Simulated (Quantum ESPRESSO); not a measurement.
K2LiInF6, space group Fm-3m (No. 225):

```xyz
10
Lattice="0.0000 4.1987 4.1987 4.1987 0.0000 4.1987 4.1987 4.1987 0.0000" Properties=species:S:1:pos:R:3 pbc="T T T"
K      6.2981     6.2981     6.2981
K      2.0994     2.0994     2.0994
Li     4.1987     4.1987     4.1987
In     0.0000     0.0000     0.0000
F      2.1046     4.1987     4.1987
F      6.2929     4.1987     4.1987
F      4.1987     2.1046     4.1987
F      4.1987     6.2929     4.1987
F      4.1987     4.1987     2.1046
F      4.1987     4.1987     6.2929
```
The geometry is a computed Materials Project entry, not a measured one. It is K2LiInF6 in Fm-3m; whether this form has been observed was not checked. Stability against distortions was not tested.

| site | Wyckoff letter | site symmetry |
|---|---|---|
| K | c | -43m |
| Li | b | m-3m |
| In | a | m-3m |
| F | e | 4mm |

Cores are frozen. Against all-electron runs on small test molecules, this scheme's |Vzz| missed by −6 to +4 % (−29 % in KF) on F.

Where does symmetry force the field gradient to vanish or to be axial, and what does PBE PAW (JTH datasets; density from pw.x of a modified build of Quantum ESPRESSO, gradients reconstructed from it by a script) give?


```
site                                by symmetry  Vzz (a.u.)   η_Q
----  -----------------------------------------  ----------  ----
K                         vanishes (cubic site)           0     –
Li                        vanishes (cubic site)           0     –
In                        vanishes (cubic site)           0     –
F     axial, η = 0 (an axis of order 3 or more)       0.873  0.00
```
